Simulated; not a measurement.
A run for the program: R-RI-MP2/cc-pV(Q+d)Z on CH6Si2 (SMILES C[Si][SiH3]), a point of a torsion scan. Files ending in .json are basis or fitting sets from the Basis Set Exchange.

Input for the program:
```yaml
crystal:
  periodic: [false, false, false]
  atoms:
    - {symbol: C, position_ang: [1.77057351, -0.06771444, 0.03411215]}
    - {symbol: Si, position_ang: [0.27512803, 0.72056872, -0.89921266]}
    - {symbol: Si, position_ang: [-1.61503145, -0.40818677, -0.25619582]}
    - {symbol: H, position_ang: [2.29274772, -0.75440790, -0.63008888]}
    - {symbol: H, position_ang: [2.49233691, 0.69389343, 0.32338249]}
    - {symbol: H, position_ang: [1.49883587, -0.61934619, 0.93330740]}
    - {symbol: H, position_ang: [-1.80824238, -1.55591034, 0.64967875]}
    - {symbol: H, position_ang: [-2.26526398, -0.84261097, -1.50712481]}
    - {symbol: H, position_ang: [-2.50073672, 0.62843571, 0.30944171]}
basis:
  gaussian:
    orbitals: cc-pV_Q+d_Z.json
    fitting: {mean_field: def2-universal-JKFIT, correlation: cc-pVQZ-RIFIT.json}
magnetization: {spin_polarized: false}
correlation: {method: mp2, electrons: outside_noble_gas}
scf: {lower_state_search: off}
```

Q: Predict the final total energy.

A: -619.6423 hartree.
